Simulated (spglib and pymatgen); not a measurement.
Space group I4/mcm (No. 140); a = b = 8.086 Å, c = 12.930 Å, α = β = γ = 90.00°

```json
[
 {"atom": "Ho", "site": "4c", "symmetry": "4/m..", "x": "0.0000", "y": "0.0000", "z": "0.0000"},
 {"atom": "Ho", "site": "16l", "symmetry": "..m", "x": "0.3433", "y": "0.1567", "z": "0.1422"},
 {"atom": "Sb", "site": "4a", "symmetry": "422", "x": "0.0000", "y": "0.0000", "z": "0.2500"},
 {"atom": "Au", "site": "8h", "symmetry": "m.2m", "x": "0.1365", "y": "0.3635", "z": "0.0000"}
]
```

Problem. What layers does a cut along (001) meet, and what is the surface unit cell?

Solution. Surface mesh 8.086 Å × 8.086 Å, angle 90.0°, area 65.38 Å². The stacking repeats (up to a lateral shift) every 6.465 Å. Layers (atoms within 0.1 Å grouped), per mesh:

| layer | height (Å) | atoms | gap to next (Å) |
|---|---|---|---|
| 1 | 0.00 | Ho4 | 1.39 |
| 2 | 1.39 | Sb2 | 1.39 |
| 3 | 2.79 | Ho4 | 1.84 |
| 4 | 4.63 | Au4 Ho2 | 1.84 |

Structure: Materials Project mp-1181047, relaxed with DFT. By spglib and pymatgen, symprec 0.01 Å.
